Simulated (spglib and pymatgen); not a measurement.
## CsGe: one structure

Space group I4₁/acd, origin choice 1 (No. 142); a = 11.5464 Å, b = 11.5464 Å, c = 18.7690 Å, α = 90.00°, β = 90.00°, γ = 90.00°

| atom | site | symmetry | x | y | z |
|---|---|---|---|---|---|
| Cs | 16e | .2. | 0.2500 | 0.1418 | 0.1250 |
| Cs | 16f | ..2 | 0.1199 | 0.1199 | 0.7500 |
| Ge | 32g | 1 | 0.0578 | 0.4048 | 0.2017 |

Primitive lattice vectors (Å):
```
-5.7732   5.7732   9.3845
 5.7732  -5.7732   9.3845
 5.7732   5.7732  -9.3845
```

**Question.** Compute the reciprocal basis b1, b2, b3 (a_i·b_j = 2π δ_ij).

**Answer.** rows in 1/Å:
```
0.0000  0.5442  0.3348
0.5442  0.0000  0.3348
0.5442  0.5442  0.0000
```

Zone volume 0.1983 Å⁻³.

**Question.** How many irreducible k-points remain of a Γ-centred 6×6×6 mesh, with time reversal?

**Answer.** 30 of 216.

**Question.** Which high-symmetry points and path would a band plot use?

**Answer.** This is not unique; one that fits is the path of Hinuma et al. (seekpath, lattice type tI2): Γ–X, X–P, P–N, N–Γ, Γ–M, M–S, S_0–Γ, X–R, G–M.

| point | k1 | k2 | k3 |
|---|---|---|---|
| Γ | 0.0000 | 0.0000 | 0.0000 |
| X | 0.0000 | 0.0000 | 0.5000 |
| P | 0.2500 | 0.2500 | 0.2500 |
| N | 0.0000 | 0.5000 | 0.0000 |
| M | 0.5000 | 0.5000 | -0.5000 |
| S | 0.3446 | 0.6554 | -0.3446 |
| S_0 | -0.3446 | 0.3446 | 0.3446 |
| R | -0.1892 | 0.1892 | 0.5000 |
| G | 0.5000 | 0.5000 | -0.1892 |

The structure is the DFT-relaxed one (GGA, GGA+U or r2SCAN) of Materials Project entry mp-866501. (spglib and pymatgen; tolerance 0.01 Å.)
